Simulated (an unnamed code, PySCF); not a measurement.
This PySCF input computes a r2SCAN/def2-TZVPD energy:

```python
from pyscf import gto, scf, dft

mol = gto.M(
    atom='''
    C    -1.25217804    0.08561694   -0.04458645
    Si    0.46157010    0.01567277    0.01527222
    H    -1.72469201   -0.91091932   -0.03607898
    H     1.50208563   -1.09640226    0.07795189
    H     1.27369327    1.27420114    0.01183472
    ''',
    basis='def2-tzvpd',
    charge=-1,
    spin=0,
    verbose=4,
)

mf = dft.RKS(mol, xc='r2scan').density_fit(auxbasis='def2-universal-jkfit')
mf.grids.level = 4
mf.conv_tol = 1e-9
mf.max_cycle = 100
mf.max_memory = 1500
mf.kernel()
if not mf.converged:
    mf = mf.newton()
    mf.kernel(mf.make_rdm1())
mf.analyze()
```

### Question
Write an input for the same energy in the unnamed code and say what it gives.

### Answer

Input for the unnamed code:
```yaml
crystal:
  periodic: [false, false, false]
  atoms:
    - {symbol: C, position_ang: [-1.25217804, 0.08561694, -0.04458645]}
    - {symbol: Si, position_ang: [0.46157010, 0.01567277, 0.01527222]}
    - {symbol: H, position_ang: [-1.72469201, -0.91091932, -0.03607898]}
    - {symbol: H, position_ang: [1.50208563, -1.09640226, 0.07795189]}
    - {symbol: H, position_ang: [1.27369327, 1.27420114, 0.01183472]}
basis:
  gaussian:
    orbitals: def2-TZVPD
hamiltonian:
  xc: {name: r2SCAN}
total_charge: -1
output: {forces: true}
```
It gives -329.27338 Eh, and PySCF -329.27343 Eh, a difference of 0.05 mEh, from the treatment of integrals and grids.

It need not be the lowest isomer of its formula. Whether it binds its extra electron was not tested at this geometry.
